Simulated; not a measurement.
Process, species as SMILES: CC(C)=O [propan-2-one] → C[C]=O + [CH3] (CH3) (the C-C bond at the site shown breaks; other sites are not compared here)
Each molecule is optimised on its own at B3LYP-D3(BJ)/def2-TZVP.

Wanted: bond dissociation energy (electronic energy difference), in kcal/mol. Cores are frozen in the correlated levels unless marked. UHF or UKS for open shells. Spin-orbit coupling is left out. Non-relativistic. CBS(X,Y): correlation extrapolated as X^-3; Hartree-Fock from the larger set. [CCSD(T)-MP2]/basis is that difference in the basis named.

```tsv
level	program	bond dissociation energy (kcal/mol)
r2SCAN-D3(BJ)/def2-TZVPD	unnamed code + dftd3	?
CAM-B3LYP-D3(BJ)/def2-TZVPD	unnamed code + dftd3	?
CCSD/cc-pVTZ	unnamed code	85.9
RI-MP2/CBS(cc-pVTZ,cc-pVQZ)+[CCSD(T)-MP2]/cc-pVTZ	unnamed code	89.8
```

Question: Some entries are withheld; supply them.

Answer: 
- r2SCAN-D3(BJ)/def2-TZVPD, bond dissociation energy (kcal/mol): 83.1
- CAM-B3LYP-D3(BJ)/def2-TZVPD, bond dissociation energy (kcal/mol): 86.3
